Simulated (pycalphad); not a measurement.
Source of the numbers: pycalphad with the COST 507 light-alloy database (1999); pressure 1 atm. The database dates from 1999; later assessments differ in places, in temperatures and in the compounds included. Diffusion is slow at the low end, where real alloys seldom reach equilibrium.

Molar enthalpy of Mg-0.42Al-5.26Cu (at.%) in equilibrium (SER reference):

```tsv
T (K)	H (kJ/mol)	phases
1050	29.20	liquid
1000	27.50	liquid
950	25.80	liquid
925	24.95	liquid
900	24.11	liquid
850	19.69	liquid + hcp
800	16.08	hcp + liquid
750	10.81	hcp + CUMG2 + LAVES_C15
725	10.06	hcp + CUMG2 + LAVES_C15
700	9.32	hcp + CUMG2 + LAVES_C15
650	7.86	hcp + CUMG2 + LAVES_C15
600	6.44	hcp + CUMG2 + LAVES_C15
550	5.04	hcp + CUMG2 + LAVES_C15
500	3.67	hcp + CUMG2 + LAVES_C15
450	2.33	hcp + CUMG2 + LAVES_C15
400	1.01	hcp + CUMG2 + LAVES_C15
350	-0.28	hcp + CUMG2 + LAVES_C15
```

Cooling from 900 K to 750 K, across the freezing range, releases 13.3 kJ/mol, or 504 J/g. The slope is 34 J/(mol K) in the liquid and 30 J/(mol K) just below the solidus, where it includes any heat of precipitation. Liquidus 875 K, solidus 754 K. Changes were sought between steps of 25 K, so a narrower field can be missed.

Database names, with the compositions (at.%) that they take in these runs: CUMG2: Mg 67 Cu 33; LAVES_C15: Cu 45-47 Mg 33 Al 19-22.
